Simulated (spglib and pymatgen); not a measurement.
# Mn2Al3 in P4₁32

Space group P4₁32 (No. 213); a = 6.3335 Å, b = 6.3335 Å, c = 6.3335 Å, α = 90.00°, β = 90.00°, γ = 90.00°

```tsv
atom	site	symmetry	x	y	z
Mn	8c	.3.	0.0714	0.0714	0.0714
Al	12d	..2	0.1250	0.2041	0.4541
```

The cell is strained by -2 % along [111]; perpendicular directions and fractional coordinates are kept.

Question: Give the symmetry of the changed crystal and its independent sites.

Answer: Trigonal, point group 32 (order 6, from 24), Pearson symbol hR20. Geometry alone; nothing is said of energy. Sites in one of the equivalent settings:

Space group R32, hexagonal axes (No. 155); a = 8.957 Å, b = 8.957 Å, c = 10.750 Å, α = 90.00°, β = 90.00°, γ = 120.00°

```json
[
 {"atom": "Mn", "site": "18f", "symmetry": "1", "x": "0.3810", "y": "0.2619", "z": "0.0655"},
 {"atom": "Mn", "site": "6c", "symmetry": "3.", "x": "0.0000", "y": "0.0000", "z": "0.3036"},
 {"atom": "Al", "site": "9d", "symmetry": ".2", "x": "0.0000", "y": "0.4209", "z": "0.0000"},
 {"atom": "Al", "site": "18f", "symmetry": "1", "x": "0.0570", "y": "0.1930", "z": "0.1139"},
 {"atom": "Al", "site": "9e", "symmetry": ".2", "x": "0.1709", "y": "0.1709", "z": "0.5000"}
]
```

Structure: Materials Project mp-1180309, relaxed with DFT. (spglib and pymatgen; tolerance 0.01 Å.)
